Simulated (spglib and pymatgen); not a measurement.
Space group I4/mmm (No. 139); a = 4.289 Å, b = 4.289 Å, c = 19.761 Å, α = 90.00°, β = 90.00°, γ = 90.00°

```tsv
atom	site	symmetry	x	y	z
Ba	4e	4mm	0.0000	0.0000	0.0906
Mn	2b	4/mmm	0.0000	0.0000	0.5000
Zn	4d	-4m2	0.0000	0.5000	0.2500
As	4e	4mm	0.0000	0.0000	0.3254
O	4c	mmm.	0.0000	0.5000	0.0000
```

**Question.** Generate every atomic position in the conventional cell.

**Answer.** 18 atoms, in fractional coordinates:

```
atom       x       y       z
----  ------  ------  ------
Ba    0.0000  0.0000  0.0906
Ba    0.0000  0.0000  0.9094
Ba    0.5000  0.5000  0.4094
Ba    0.5000  0.5000  0.5906
Mn    0.0000  0.0000  0.5000
Mn    0.5000  0.5000  0.0000
Zn    0.0000  0.5000  0.2500
Zn    0.0000  0.5000  0.7500
Zn    0.5000  0.0000  0.2500
Zn    0.5000  0.0000  0.7500
As    0.0000  0.0000  0.3254
As    0.0000  0.0000  0.6746
As    0.5000  0.5000  0.1746
As    0.5000  0.5000  0.8254
O     0.0000  0.5000  0.0000
O     0.0000  0.5000  0.5000
O     0.5000  0.0000  0.0000
O     0.5000  0.0000  0.5000
```

Coordinates from mp-19045 of the Materials Project (computed, not measured). By spglib and pymatgen, symprec 0.01 Å.
